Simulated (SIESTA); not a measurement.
# How far to go with the k-point mesh at a smearing width of 0.3 eV: Pb (Fm-3m, 1 atom in the cell)

```yaml
crystal:
  lattice:
    - [0.00000, 2.46758, 2.46758]
    - [2.46758, 0.00000, 2.46758]
    - [2.46758, 2.46758, 0.00000]
  atoms:
    - { symbol: Pb, position: [0.00000, 0.00000, 0.00000] }
```

Method of the run: SIESTA 5.4.2 with GGA PBE, numerical atomic orbitals DZP, PseudoDojo PBE standard norm-conserving potentials (rewritten from UPF to PSML).

Base settings: XC.functional = GGA; XC.authors = PBE; potentials = PseudoDojo PBE standard; PAO.BasisSize = DZP; PAO.EnergyShift = 0.01 Ry; MeshCutoff = 300 Ry; kgrid.MonkhorstPack = 12 12 12; OccupationFunction = MP; OccupationMPOrder = 0; ElectronicTemperature = 100 meV.

In this ladder: ElectronicTemperature = 300 meV.

The starting cell has typed, rounded lattice constants, without a prior relaxation at this level. Its lattice was rescaled by up to half a per cent. Values carry the incompleteness of an atom-centred basis. In the base run, with a pressure of about 5 GPa the cell is away from its equilibrium volume at this level.

```csv
kgrid.MonkhorstPack,free energy less the last step's (meV/atom),pressure (GPa)
4 4 4,145.51,3.78
5 5 5,26.59,4.01
6 6 6,91.30,5.65
7 7 7,-6.22,4.83
9 9 9,-14.11,4.23
10 10 10,2.48,4.26
13 13 13,1.00,4.43
15 15 15,-0.82,4.39
18 18 18,0.93,4.42
22 22 22,0.06,4.40
27 27 27,0.00,4.41
```

Coarsest kgrid.MonkhorstPack that holds the pressure within 0.1 GPa of the last step, with all finer ones: 13 13 13; the step before is off by 0.15 GPa.

Coarsest kgrid.MonkhorstPack that holds the free energy within 0.5 meV/atom of the last step, with all finer ones: 22 22 22; the step before is off by 0.93 meV/atom.
